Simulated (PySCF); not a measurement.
Gas-phase reaction: 4 ZnCH₃ ⇌ 4 Zn + H₂ + C₄H₁₀ (isobutane)

Computed with PySCF and rigid-rotor harmonic-oscillator thermochemistry at 1 bar. † marks an energy on the PBE0/def2-TZVP geometry and frequencies; other levels use their own. MP2 freezes the core. 6-31G* has spherical d functions here. Open shells (unrestricted): ZnCH₃ (multiplicity 2); the rest are closed-shell singlets. B3LYP is the form with VWN-RPA correlation. Zn: all electrons, no relativistic terms. ZnCH₃: computed as isolated molecules; such fragments, hydroxides, amides, oligomers or adducts are transient or little studied in the gas. MP2 isn't extrapolated to the basis-set limit; its ΔH°(298 K) is -409.3 kJ in def2-SVP and -404.5 kJ in def2-TZVPP. The harmonic model lacks anharmonicity and excited electronic states, which grow with temperature; levels with a mode under 35 cm⁻¹ are left out. Internal rotation in C₄H₁₀ (isobutane) is treated as a harmonic vibration of one conformer, which makes the entropy rough.

```json
[
 {"level": "B3LYP/6-31G*", "ΔE electronic, kJ": "-266", "ΔH°(298 K), kJ": "-249", "ΔS°(298 K), J/K": "54", "ΔG°(1000 K), kJ": "-308"},
 {"level": "BLYP/def2-TZVP†", "ΔE electronic, kJ": "-487", "ΔH°(298 K), kJ": "-469", "ΔS°(298 K), J/K": "49", "ΔG°(1000 K), kJ": "-522"},
 {"level": "HF/6-31G*", "ΔE electronic, kJ": "-284", "ΔH°(298 K), kJ": "-263", "ΔS°(298 K), J/K": "51", "ΔG°(1000 K), kJ": "-318"},
 {"level": "HF/def2-TZVP†", "ΔE electronic, kJ": "-381", "ΔH°(298 K), kJ": "-362", "ΔS°(298 K), J/K": "49", "ΔG°(1000 K), kJ": "-416"},
 {"level": "MP2/def2-SVP†", "ΔE electronic, kJ": "-427", "ΔH°(298 K), kJ": "-409", "ΔS°(298 K), J/K": "49", "ΔG°(1000 K), kJ": "-463"},
 {"level": "MP2/def2-TZVPP†", "ΔE electronic, kJ": "-423", "ΔH°(298 K), kJ": "-404", "ΔS°(298 K), J/K": "49", "ΔG°(1000 K), kJ": "-458"},
 {"level": "PBE0/def2-SVP†", "ΔE electronic, kJ": "-406", "ΔH°(298 K), kJ": "-388", "ΔS°(298 K), J/K": "49", "ΔG°(1000 K), kJ": "-441"},
 {"level": "PBE0/def2-TZVP", "ΔE electronic, kJ": "-421", "ΔH°(298 K), kJ": "-403", "ΔS°(298 K), J/K": "49", "ΔG°(1000 K), kJ": "-456"},
 {"level": "r2SCAN/def2-TZVP†", "ΔE electronic, kJ": "-371", "ΔH°(298 K), kJ": "-352", "ΔS°(298 K), J/K": "49", "ΔG°(1000 K), kJ": "-406"},
 {"level": "ωB97M-V/def2-TZVP†", "ΔE electronic, kJ": "-462", "ΔH°(298 K), kJ": "-444", "ΔS°(298 K), J/K": "49", "ΔG°(1000 K), kJ": "-497"}
]
```
ΔH° is lowest at BLYP/def2-TZVP† and highest at B3LYP/6-31G*. No reference value is set beside these.
